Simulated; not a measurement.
Species: CSi58H60 (central Si replaced) (charge 0, multiplicity 1).

Problem. What HOMO–LUMO gap, dipole moment and LUMO does PBE-D3(BJ)/def2-SVP give?

Solution. 
```yaml
HOMO–LUMO gap: 2.90 eV
dipole_moment: 0.01 D
LUMO: -3.01 eV
```
